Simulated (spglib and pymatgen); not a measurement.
# Rb$_{3}$In(IO$_{3}$)$_{6}$: a form to analyse

Rb3In(IO3)6: triclinic, a = 7.2173 Å, b = 7.2267 Å, c = 10.9489 Å, α = 87.87°, β = 71.75°, γ = 72.64°.

**Question.** Give the spacings of the planes (-1 2 3) and (-1 -1 2) and the angle between them.

**Answer.** d(-1 2 3) = 1.974 Å, d(-1 -1 2) = 3.462 Å, angle between normals 62.4°; both lie in the zone [7 -1 3].

**Question.** Give the spacings of the planes (201) and (120) and the angle between them.

**Answer.** d(201) = 3.444 Å, d(120) = 3.515 Å, angle between normals 78.1°; both lie in the zone [-2 1 4].

**Question.** Compute d for (023) and (3 -2 0) and their interplanar angle.

**Answer.** d(023) = 2.368 Å, d(3 -2 0) = 1.631 Å, angle between normals 131.6°; both lie in the zone [2 3 -2].

Structure: Materials Project mp-1192770, relaxed with DFT. (spglib and pymatgen; tolerance 0.01 Å.)
